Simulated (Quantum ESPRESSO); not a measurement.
Output of a Quantum ESPRESSO run (abridged):

```
     Message from routine setup:
     using ibrav=0 with symmetry is DISCOURAGED, use correct ibrav instead
     G-vector sticks info
     --------------------
     sticks:   dense  smooth     PW     G-vecs:    dense   smooth      PW
     Sum         735     587    181                12623     8949    1553

     bravais-lattice index     =            0
     lattice parameter (alat)  =       7.0066  a.u.
     unit-cell volume          =     264.7851 (a.u.)^3
     number of atoms/cell      =            1
     number of atomic types    =            1
     number of electrons       =         9.00
     number of Kohn-Sham states=            9
     kinetic-energy cutoff     =      40.0000  Ry
     charge density cutoff     =     200.0000  Ry
     scf convergence threshold =      1.0E-09
     mixing beta               =       0.5000
     number of iterations used =            8  plain     mixing
     Exchange-correlation=  SLA  PW   PBX  PBC
                           (   1   4   3   4   0   0   0)

     crystal axes: (cart. coord. in units of alat)
               a(1) = (  -0.577350   0.577350   0.577350 )
               a(2) = (   0.577350  -0.577350   0.577350 )
               a(3) = (   0.577350   0.577350  -0.577350 )

     reciprocal axes: (cart. coord. in units 2 pi/alat)
               b(1) = (  0.000000  0.866025  0.866025 )
               b(2) = (  0.866025  0.000000  0.866025 )
               b(3) = (  0.866025  0.866025  0.000000 )

     ./na_pbe_v1.5.uspp.F.UPF
     Pseudo is Ultrasoft, Zval =  9.0
     Using radial grid of  819 points,  5 beta functions with:
     Q(r) pseudized with  8 coefficients,  rinner =    1.250   1.250   1.250
                                                       1.250   1.250

     atomic species   valence    mass     pseudopotential
     Na                9.00    22.98980     Na( 1.00)

     48 Sym. Ops., with inversion, found

   Cartesian axes

     site n.     atom                  positions (alat units)
         1        Na     tau(   1) = (   0.0000000   0.0000000   0.0000000  )

     number of k points=    35  Fermi-Dirac smearing, width (Ry)=  0.0073
                       cart. coord. in units 2pi/alat
        k(    1) = (   0.0000000   0.0000000   0.0000000), wk =   0.0027435
        k(    2) = (   0.0962250   0.0962250   0.0000000), wk =   0.0329218
        k(    3) = (   0.1924501   0.1924501   0.0000000), wk =   0.0329218
   [... 32 lines left out ...]

     Dense  grid:    12623 G-vectors     FFT dimensions: (  32,  32,  32)

     Smooth grid:     8949 G-vectors     FFT dimensions: (  30,  30,  30)

     Initial potential from superposition of free atoms

     starting charge       8.9937, renormalised to       9.0000

     Self-consistent Calculation

     iteration #  1     ecut=    40.00 Ry     beta= 0.50
     Davidson diagonalization with overlap
     ethr =  1.00E-02,  avg # of iterations =  6.3

     Threshold (ethr) on eigenvalues was too large:
     Diagonalizing with lowered threshold

     Davidson diagonalization with overlap
     ethr =  9.87E-06,  avg # of iterations =  7.4

     total energy              =     -95.34606353 Ry
     estimated scf accuracy    <       0.00088813 Ry

     iteration #  2     ecut=    40.00 Ry     beta= 0.50
     Davidson diagonalization with overlap
     ethr =  9.87E-06,  avg # of iterations =  1.0

     total energy              =     -95.34611121 Ry
     estimated scf accuracy    <       0.00016725 Ry

     iteration #  3     ecut=    40.00 Ry     beta= 0.50
     Davidson diagonalization with overlap
     ethr =  1.86E-06,  avg # of iterations =  1.1

     total energy              =     -95.34611866 Ry
     estimated scf accuracy    <       0.00001363 Ry

   [... 2 blocks of this kind left out ...]

     iteration #  6     ecut=    40.00 Ry     beta= 0.50
     Davidson diagonalization with overlap
     ethr =  9.37E-10,  avg # of iterations =  2.0

     total energy              =     -95.34611933 Ry
     estimated scf accuracy    <       0.00000002 Ry

     iteration #  7     ecut=    40.00 Ry     beta= 0.50
     Davidson diagonalization with overlap
     ethr =  1.73E-10,  avg # of iterations =  2.0

     End of self-consistent calculation

          k = 0.0000 0.0000 0.0000 (  1157 PWs)   bands (ev):

   -51.6790 -23.5859 -23.5859 -23.5859  -1.7922  12.7405  12.7406  12.7409
    13.7064

          k = 0.0962 0.0962 0.0000 (  1129 PWs)   bands (ev):

   -51.6788 -23.5893 -23.5870 -23.5859  -1.5836  10.5691  11.7300  12.0218
    12.5252

   [... 33 blocks of this kind left out ...]

     the Fermi energy is     1.3768 ev

!    total energy              =     -95.34611934 Ry
     estimated scf accuracy    <          3.8E-10 Ry
     smearing contrib. (-TS)   =      -0.00100793 Ry
     internal energy E=F+TS    =     -95.34511141 Ry

     The total energy is F=E-TS. E is the sum of the following terms:
     one-electron contribution =     -89.80025328 Ry
     hartree contribution      =      45.19447944 Ry
     xc contribution           =     -14.30420051 Ry
     ewald contribution        =     -36.43513706 Ry

     convergence has been achieved in   7 iterations

     Forces acting on atoms (cartesian axes, Ry/au):

     atom    1 type  1   force =     0.00000000    0.00000000    0.00000000

     Total force =     0.000000     Total SCF correction =     0.000000

          total   stress  (Ry/bohr**3)                   (kbar)     P=       -4.09
  -0.00002780   0.00000000   0.00000000           -4.09        0.00        0.00
   0.00000000  -0.00002780   0.00000000            0.00       -4.09        0.00
   0.00000000   0.00000000  -0.00002780            0.00        0.00       -4.09

   JOB DONE.
```

Q: Write an input that gives this output.

A: Other spellings and defaults could give the same log, and not every line can be read from it. The input that was run (DFT, PBE, plane waves, GBRV 1.5 ultrasoft (PBE) pseudopotentials):

```fortran
&CONTROL
 calculation = 'scf',
 prefix = 'run',
 outdir = './tmp/',
 pseudo_dir = './',
 tprnfor = .true.,
 tstress = .true.,
/
&SYSTEM
 ibrav = 0,
 nat = 1,
 ntyp = 1,
 ecutwfc = 40,
 ecutrho = 200,
 occupations = 'smearing',
 smearing = 'fermi-dirac',
 degauss = 0.0073499,
/
&ELECTRONS
 conv_thr = 1.0d-9,
 mixing_beta = 0.5,
/
ATOMIC_SPECIES
Na    22.9898  na_pbe_v1.5.uspp.F.UPF
ATOMIC_POSITIONS {alat}
Na    0.000000000    0.000000000    0.000000000
K_POINTS {automatic}
9 9 9  0 0 0
CELL_PARAMETERS {bohr}
  -4.045242229     4.045242229     4.045242229
   4.045242229    -4.045242229     4.045242229
   4.045242229     4.045242229    -4.045242229
```

The starting cell has typed, rounded lattice constants, without a prior relaxation at this level. Its lattice was rescaled by up to half a per cent.
